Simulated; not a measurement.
C$_{2}$HO$_{2}$, doublet, at a GFN2-xTB geometry; CASSCF(3,3)/cc-pVDZ run with an electronic-structure code.

Input for the program:
Input for the program:
```yaml
crystal:
  periodic: [false, false, false]
  atoms:
    - {symbol: C, position_ang: [0.30015245, 0.57654307, -0.00320973]}
    - {symbol: C, position_ang: [-0.04616333, -0.74099440, 0.01074143]}
    - {symbol: O, position_ang: [0.81661887, 1.61515168, -0.00946412]}
    - {symbol: O, position_ang: [-1.12307586, -1.33031135, -0.00098104]}
    - {symbol: H, position_ang: [0.92772123, -1.29201474, 0.03837103]}
basis:
  gaussian:
    orbitals: cc-pVDZ
hamiltonian:
  xc: hf
correlation: {active_space: {window: {electrons: 3, orbitals: 3}}}
magnetization: {spin_polarized: false, initial_magnetization: 1}
```

Task: Predict the main parts of the log of this run.

Result: 
```
Functional definition: HF
562 factors; integrals over basis functions are off by at most 1.2e-3 eV
mean field evaluation 1: about -6145.1461 eV, gradient 4.1e1 eV
mean field evaluation 2: about -6145.1510 eV, gradient 4.1e1 eV
mean field evaluation 4: about -6148.9232 eV, gradient 3.4e0 eV
mean field evaluation 8: about -6148.9941 eV, gradient 4.0e-1 eV
mean field evaluation 16: about -6147.4142 eV, gradient 2.0e-1 eV
mean field evaluation 32: about -6148.9689 eV, gradient 4.6e-1 eV
mean field -6148.99529040 eV, -225.9714089835 hartree, gradient 7.1e-6 eV, S^2 0.750000; 5 other end points of the search recorded, 0 dependent functions left out
reference -6148.99529040 eV, -225.9714089835 hartree; 15, 14 occupied and 46, 47 virtual orbitals, 562 factors
state -6149.88452424 eV, -226.0040877244 hartree
Total energy: -6149.88452424 eV, -226.0040877244 hartree
```
